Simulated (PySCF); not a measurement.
Gas-phase reaction: Ag₂ → 2 Ag

Energies from PySCF (xtb for GFN2), thermal terms from the rigid-rotor harmonic-oscillator model, ideal gas at 1 bar. † marks an energy on the PBE0/def2-TZVP geometry and frequencies; other levels use their own. MP2 freezes the core. Open shells (unrestricted): Ag (multiplicity 2); the rest are closed-shell singlets. GFN2 has no spin-polarisation term. Ag: scalar-relativistic def2 core potential, no spin-orbit coupling. MP2 isn't extrapolated to the basis-set limit; its ΔH°(298 K) is 159.8 kJ in def2-SVP and 163.4 kJ in def2-TZVPP. The harmonic model lacks anharmonicity and excited electronic states, which grow with temperature; levels with a mode under 35 cm⁻¹ are left out.

ΔH° and ΔS° at 298 K: GFN2-xTB 487 kJ, 88 J/K; M06-2X/def2-TZVP† 133 kJ, 88 J/K; MP2/def2-TZVPP† 163 kJ, 88 J/K; PBE/def2-TZVP† 172 kJ, 88 J/K.

Question: With the heat capacities included, give log10 K (1 bar) at 500, 600, 800, 1000, 1400 K from GFN2-xTB, M06-2X/def2-TZVP†, MP2/def2-TZVPP†, PBE/def2-TZVP†.

Answer: 
```json
[
 {"T (K)": "500", "GFN2-xTB": "-46.3", "M06-2X/def2-TZVP†": "-9.3", "MP2/def2-TZVPP†": "-12.4", "PBE/def2-TZVP†": "-13.3"},
 {"T (K)": "600", "GFN2-xTB": "-37.8", "M06-2X/def2-TZVP†": "-6.9", "MP2/def2-TZVPP†": "-9.6", "PBE/def2-TZVP†": "-10.3"},
 {"T (K)": "800", "GFN2-xTB": "-27.1", "M06-2X/def2-TZVP†": "-4.0", "MP2/def2-TZVPP†": "-6.0", "PBE/def2-TZVP†": "-6.5"},
 {"T (K)": "1000", "GFN2-xTB": "-20.7", "M06-2X/def2-TZVP†": "-2.2", "MP2/def2-TZVPP†": "-3.8", "PBE/def2-TZVP†": "-4.2"},
 {"T (K)": "1400", "GFN2-xTB": "-13.4", "M06-2X/def2-TZVP†": "-0.2", "MP2/def2-TZVPP†": "-1.3", "PBE/def2-TZVP†": "-1.6"}
]
```
